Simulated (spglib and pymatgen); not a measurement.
An unreduced description of a crystal follows.

```
CELL_PARAMETERS angstrom
     -5.76108     3.41116     0.00000
     -6.53110     0.00000    -7.56362
      0.77002    -3.41116     7.56362
ATOMIC_POSITIONS crystal
  Al 0.75520 0.33414 0.87791
  Al 0.75520 0.83414 0.87791
  Cs 0.22604 0.61330 0.40707
  Cs 0.28436 0.05498 0.34875
  F  0.08872 0.11299 0.72729
  F  0.96608 0.91686 0.93011
  F  0.42168 0.55529 0.02853
  F  0.60458 0.09713 0.21143
  F  0.90582 0.57115 0.54439
  F  0.54432 0.75142 0.82571
  F  0.80740 0.57554 0.08879
  F  0.70300 0.09274 0.66703
  H  0.87157 0.16136 0.03934
  H  0.59377 0.05198 0.76154
  H  0.91663 0.61630 0.99428
  H  0.84011 0.42272 0.27354
  H  0.63883 0.50692 0.71648
  H  0.67029 0.24556 0.48228
  H  0.35957 0.05628 0.79300
  H  0.15083 0.61200 0.96282
  O  0.98427 0.63780 0.92656
  O  0.52613 0.03048 0.82926
  O  0.70655 0.35006 0.64884
  O  0.80385 0.31822 0.10698
```

Q: What is the symmetry of this crystal? Give space group, standard cell and sites.

A: Monoclinic, point group 2/m, Pearson symbol mS48; the primitive cell holds 24 atoms. Sites, in one of the equivalent choices of origin:

Space group C2/c (No. 15); a = 11.522 Å, b = 6.822 Å, c = 9.062 Å, α = γ = 90.00°, β = 123.42°

```tsv
atom	site	symmetry	x	y	z
Cs	4e	2	0.0000	0.2208	0.2500
Al	4c	-1	0.2500	0.2500	0.0000
H	8f	1	0.3168	0.0946	0.3071
H	8f	1	0.0547	0.7275	0.1658
O	8f	1	0.3561	0.1598	0.2450
F	8f	1	0.4121	0.3293	0.0305
F	8f	1	0.2291	0.4921	0.0705
```

Coordinates from mp-1191186 of the Materials Project (computed, not measured). Worked out with spglib and pymatgen to 0.01 Å.
